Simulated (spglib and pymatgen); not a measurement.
DyB2Os in Pnma

Space group Pnma (No. 62); a = 5.9094 Å, b = 5.3105 Å, c = 6.3815 Å, α = 90.00°, β = 90.00°, γ = 90.00°

| atom | site | symmetry | x | y | z |
|---|---|---|---|---|---|
| Dy | 4c | .m. | 0.0102 | 0.2500 | 0.3359 |
| B | 8d | 1 | 0.1364 | 0.5817 | 0.0397 |
| Os | 4c | .m. | 0.1770 | 0.2500 | 0.8181 |

The cell is strained by -3 % along [111]; perpendicular directions and fractional coordinates are kept.

Give the symmetry of the changed crystal and its independent sites.

Triclinic, point group -1 (order 2, from 8), Pearson symbol aP16. Geometry alone; nothing is said of energy. Sites in one of the equivalent settings:

Space group P-1 (No. 2); a = 5.2677 Å, b = 5.8504 Å, c = 6.3071 Å, α = 91.26°, β = 91.13°, γ = 91.04°

```
atom  site  symmetry       x       y       z
----  ----  --------  ------  ------  ------
Dy      2i         1  0.2500  0.0103  0.3359
Dy      2i         1  0.2500  0.5102  0.1641
B       2i         1  0.0817  0.3636  0.5398
B       2i         1  0.9183  0.1364  0.0398
B       2i         1  0.5817  0.1364  0.0397
B       2i         1  0.4183  0.3636  0.5397
Os      2i         1  0.2500  0.1770  0.8181
Os      2i         1  0.7500  0.3230  0.3181
```

Structure: Materials Project mp-1189918, relaxed with DFT. By spglib and pymatgen, symprec 0.01 Å.
